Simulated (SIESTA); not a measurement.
# Worked example: self-consistent single point of YN (P1, 2 atoms in the cell) in SIESTA

Computed with SIESTA with GGA PBE, numerical atomic orbitals DZP, PseudoDojo PBE standard norm-conserving potentials (rewritten from UPF to PSML).

Input as run:

```
# files in the folder: Y.psml N.psml (PseudoDojo PBE standard)
SystemName  YN
SystemLabel YN

NumberOfAtoms                2
NumberOfSpecies              2
%block ChemicalSpeciesLabel
  1 39 Y
  2 7 N
%endblock ChemicalSpeciesLabel
LatticeConstant              1.0 Ang
%block LatticeVectors
     0.000000000    2.440000000    2.440000000
     2.440000000    0.000000000    2.440000000
     2.440000000    2.440000000    0.000000000
%endblock LatticeVectors
AtomicCoordinatesFormat      Ang
%block AtomicCoordinatesAndAtomicSpecies
     0.031646800   -0.016330920   -0.036890360  1
     2.408353200    2.456330920    2.476890360  2
%endblock AtomicCoordinatesAndAtomicSpecies

XC.functional                GGA
XC.authors                   PBE
PAO.BasisSize                DZP
PAO.EnergyShift              0.01 Ry
MeshCutoff                   300 Ry
%block kgrid.MonkhorstPack
    7   0   0  0.0
    0   7   0  0.0
    0   0   7  0.0
%endblock kgrid.MonkhorstPack
OccupationFunction           FD
ElectronicTemperature        50.0 meV

MaxSCFIterations             150
SCF.Mixer.Method             Pulay
SCF.Mixer.Weight             0.2
SCF.Mixer.History            8
SCF.DM.Tolerance             1.0E-05
Diag.ParallelOverK           true
WriteForces                  true
```

Output (repeated stretches shortened):

```
reinit: Reading from file input.fdf

reinit: System Name: YN
reinit: System Label: YN

coor:   Atomic-coordinates input format  =     Cartesian coordinates
coor:                                          (in Angstroms)

siesta: Atomic coordinates (Bohr) and species
siesta:      0.05980  -0.03086  -0.06971  1        1
siesta:      4.55113   4.64179   4.68064  2        2

siesta: System type = bulk

initatomlists: Number of atoms, orbitals, and projectors:      2    32    26

siesta: ******************** Simulation parameters ****************************
redata: Spin configuration                          = none
redata: Time-Reversal Symmetry                      = T
redata: Number of Atomic Species                    =        2
redata: Mesh Cutoff                                 =   300.0000 Ry
redata: Net charge of the system                    =     0.0000 |e|
redata: Min. number of SCF Iter                     =        0
redata: Max. number of SCF Iter                     =      150
redata: SCF convergence failure will abort job
redata: SCF mix quantity                            = Hamiltonian
redata: Mix DM or H after convergence               =   F
redata: Recompute H after scf cycle                 =   F
redata: Mix DM in first SCF step                    =   T
redata: No kicks to SCF
redata: DM Mixing Weight for Kicks                  =     0.5000
redata: Require Harris convergence for SCF          =   F
redata: Harris energy tolerance for SCF             =     0.000100 eV
redata: Require DM convergence for SCF              =   T
redata: DM tolerance for SCF                        =     0.000010
redata: Require EDM convergence for SCF             =   F
redata: EDM tolerance for SCF                       =     0.001000 eV
redata: Require H convergence for SCF               =   T
redata: Hamiltonian tolerance for SCF               =     0.001000 eV
redata: Require (free) Energy convergence for SCF   =   F
redata: (free) Energy tolerance for SCF             =     0.000100 eV
redata: Using DFT-D3 dispersion                     =   F
redata: Using Saved Data (generic)                  =   F
redata: Method of Calculation                       = Diagonalization
redata: Electronic Temperature                      =   580.2259 K
redata: Number of TDED substeps                     =        3
redata: Dynamics option                             = Single-point calculation
redata: Save all siesta data in one NC              =   F
redata: ***********************************************************************

%block SCF.Mixers
  Pulay
%endblock SCF.Mixers

%block SCF.Mixer.Pulay
  # Mixing method
  method pulay
  variant stable

  # Mixing options
  weight 0.2000
  weight.linear 0.2000
  history 8
%endblock SCF.Mixer.Pulay

DM_history_depth set to one: no extrapolation allowed by default for geometry relaxation
Size of DM history Fstack: 1
Total number of electrons:    16.000000
Total ionic charge:    16.000000

* ProcessorY, Blocksize:    1  33

* Orbital distribution balance (max,min):    32    32

 Kpoints in:          196 . Kpoints trimmed:          172

siesta: k-grid: Number of k-points = 172
siesta: k-points from Monkhorst-Pack grid
siesta: k-cutoff (effective) =    12.077 Ang
siesta: k-point supercell and displacements
siesta: k-grid:     7     0     0      0.000
siesta: k-grid:     0     7     0      0.000
siesta: k-grid:     0     0     7      0.000

diag: Algorithm                                     = D&C
diag: Parallel over k                               =   F
diag: Use parallel 2D distribution                  =   F
diag: Parallel block-size                           = 33
diag: Parallel distribution                         =     1 x     1
diag: Used triangular part                          = Lower
diag: Absolute tolerance                            =  0.100E-15
diag: Orthogonalization factor                      =  0.100E-05
diag: Memory factor                                 =  1.0000

superc: Internal auxiliary supercell:     7 x     7 x     7  =     343
superc: Number of atoms, orbitals, and projectors:    686  10976   8918

                        Single-point calculation

superc: Internal auxiliary supercell:     7 x     7 x     7  =     343
superc: Number of atoms, orbitals, and projectors:    686  10976   8918

outcell: Unit cell vectors (Ang):
        0.000000    2.440000    2.440000
        2.440000    0.000000    2.440000
        2.440000    2.440000    0.000000

outcell: Cell vector modules (Ang)   :    3.450681    3.450681    3.450681
outcell: Cell angles (23,13,12) (deg):     60.0000     60.0000     60.0000
outcell: Cell volume (Ang**3)        :     29.0536
new_DM -- step:     1
Initializing Density Matrix...

Attempting to read DM from file... Failed...
DM filled with atomic data:

InitMesh: MESH = 30 x 30 x 30 = 27000
InitMesh: Mesh cutoff (required, used) =   300.000   313.347 Ry

stepf: Fermi-Dirac step function

        iscf     Eharris(eV)        E_KS(eV)     FreeEng(eV)     dDmax    Ef(eV) dHmax(eV)
   scf:    1    -1378.537571    -1391.290653    -1391.290653  1.795508 -7.717532  9.928923
   scf:    2    -1396.889609    -1394.824645    -1394.824646  0.139138 -6.828529  2.579268
   scf:    3    -1395.184376    -1395.135389    -1395.135502  0.075349 -6.590988  0.640391
   scf:    4    -1395.115505    -1395.137013    -1395.137055  0.039986 -6.718282  0.595010
   scf:    5    -1395.145756    -1395.150088    -1395.150203  0.020847 -6.656538  0.153520
   scf:    6    -1395.151689    -1395.151213    -1395.151310  0.004503 -6.662374  0.018247
   scf:    7    -1395.150797    -1395.151039    -1395.151142  0.001272 -6.657129  0.065837
   scf:    8    -1395.151312    -1395.151229    -1395.151324  0.001691 -6.661568  0.007883
   scf:    9    -1395.151234    -1395.151233    -1395.151327  0.000210 -6.662107  0.000711
   scf:   10    -1395.151233    -1395.151233    -1395.151327  0.000003 -6.662105  0.000676

SCF Convergence by DM+H criterion
max |DM_out - DM_in|         :     0.0000028105
max |H_out - H_in|      (eV) :     0.0006756556
SCF cycle converged after 10 iterations

Using DM_out to compute the final energy and forces

siesta: E_KS(eV) =            -1395.1512

siesta: E_KS - E_eggbox =     -1395.1512

siesta: Atomic forces (eV/Ang):
     1   -0.148142    0.068790    0.186141
     2    0.143483   -0.065241   -0.180502
   Tot   -0.004659    0.003549    0.005638
   Max    0.186141
   Res    0.140684    sqrt( Sum f_i^2 / 3N )
   Max    0.186141    constrained

Stress tensor Voigt[x,y,z,yz,xz,xy] (kbar):      -26.56      -18.92      -30.10        1.02       -1.76       -0.92
(Free)E + p*V (eV/cell)    -1394.6945
Target enthalpy (eV/cell)    -1395.1513

siesta: Program's energy decomposition (eV):
siesta: Ebs     =      -352.552826
siesta: Eions   =      2172.341568
siesta: Ena     =       469.538590
siesta: Ekin    =       504.716561
siesta: Enl     =        91.628608
siesta: Eso     =         0.000000
siesta: Edftu   =         0.000000
siesta: DEna    =        11.918290
siesta: DUscf   =         0.788079
siesta: DUext   =         0.000000
siesta: Ex      =      -278.339306
siesta: Ec      =       -23.060487
siesta: Exc     =      -301.399793
siesta: Eharris =     -1395.151233
siesta: Etot    =     -1395.151233
siesta: FreeEng =     -1395.151327

siesta: Atomic forces (eV/Ang):
siesta:      1   -0.148142    0.068790    0.186141
siesta:      2    0.143483   -0.065241   -0.180502
siesta: ----------------------------------------
siesta:    Tot   -0.004659    0.003549    0.005638

siesta: Stress tensor (static) (eV/Ang**3):
siesta:    -0.016579   -0.000572   -0.001097
siesta:    -0.000572   -0.011811    0.000635
siesta:    -0.001097    0.000635   -0.018785

siesta: Cell volume =         29.053568 Ang**3

siesta: Pressure (static):
siesta:                Solid            Molecule  Units
siesta:           0.00017127          0.00020625  Ry/Bohr**3
siesta:           0.01572499          0.01893725  eV/Ang**3
siesta:          25.19420646         30.34081512  kBar
```

The run converged in 10 iterations.

The starting cell has typed, rounded lattice constants, without a prior relaxation at this level. Its atoms were displaced at random from the sites of space group no. 225. Values carry the incompleteness of an atom-centred basis.
